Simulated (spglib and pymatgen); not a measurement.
The cell below is in an arbitrary setting: basis, origin, orientation and order of atoms are not standard.

```
CELL_PARAMETERS angstrom
    -11.39984     6.16699    11.35304
      0.94765    11.59753     9.64797
    -11.09792     1.63941    -0.88062
ATOMIC_POSITIONS crystal
  Cs 0.78494 0.79662 0.44506
  Cs 0.36024 0.29662 0.86976
  Cs 0.56840 0.51316 0.71988
  Cs 0.42275 0.89332 0.58639
  Cs 0.36024 0.29662 0.42804
  Cs 0.14370 0.01316 0.14458
  Cs 0.50589 0.91646 0.00325
  Cs 0.56840 0.51316 0.16160
  Cs 0.14370 0.01316 0.58630
  Cs 0.52903 0.39332 0.48011
  Cs 0.78494 0.79662 0.00334
  Cs 0.39961 0.41646 0.10953
  Fe 0.94947 0.41298 0.17695
  Fe 0.96565 0.89680 0.66077
  Fe 0.96299 0.91298 0.16343
  Fe 0.97917 0.39680 0.41269
  Fe 0.96565 0.89680 0.42621
  Fe 0.97917 0.39680 0.64725
  Fe 0.96299 0.91298 0.92887
  Fe 0.94947 0.41298 0.94239
  S  0.15517 0.67756 0.09224
  S  0.99263 0.50482 0.01651
  S  0.86120 0.35933 0.14794
  S  0.93601 0.30496 0.57313
  S  0.70051 0.63222 0.57036
  S  0.73615 0.00482 0.27299
  S  0.06744 0.45045 0.44170
  S  0.22813 0.17756 0.54274
  S  0.77008 0.95045 0.73906
  S  0.22813 0.17756 0.01928
  S  0.19249 0.80496 0.31665
  S  0.70051 0.63222 0.04690
  S  0.15517 0.67756 0.61570
  S  0.77347 0.13222 0.97394
  S  0.15856 0.85933 0.85058
  S  0.77347 0.13222 0.49740
```

### Question
What is the symmetry of this crystal? Give space group, standard cell and sites.

### Answer
Orthorhombic, point group mmm, Pearson symbol oP36; the primitive cell holds 36 atoms. Sites, in one of the equivalent choices of origin:

Space group Pnma (No. 62); a = 7.6310 Å, b = 11.2529 Å, c = 13.0481 Å, α = β = γ = 90.00°

```
atom  site  symmetry       x       y       z
----  ----  --------  ------  ------  ------
Cs      4c       .m.  0.0116  0.2500  0.9469
Cs      8d         1  0.1083  0.0291  0.2123
Fe      8d         1  0.0081  0.6327  0.4932
S       4c       .m.  0.0456  0.2500  0.6487
S       4c       .m.  0.4001  0.2500  0.1282
S       8d         1  0.2273  0.0117  0.4635
```

Structure: Materials Project mp-667308, relaxed with DFT. By spglib and pymatgen, symprec 0.01 Å.
